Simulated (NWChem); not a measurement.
```
                    SMILES  formula  geometry optimised at
-  -----------------------  -------  ---------------------
A  [F][Zr]([Cl])([Cl])[Cl]   ZrCl3F          PBE0/def2-SVP
B  [Cl][Nb]([F])([Cl])=[O]  NbOCl2F          PBE0/def2-SVP
C                 C1(F)CC1    C3H5F    PBE-D3(BJ)/def2-SVP
D          [F][Ga]([F])[I]    GaIF2          PBE0/def2-SVP
```

Q: Rank by dipole moment, lowest first, as NWChem gives it at B3LYP/def2-SVP; def2 core potentials past Kr.

A: A (0.04 D), B (1.14 D), C (1.60 D), D (1.95 D)
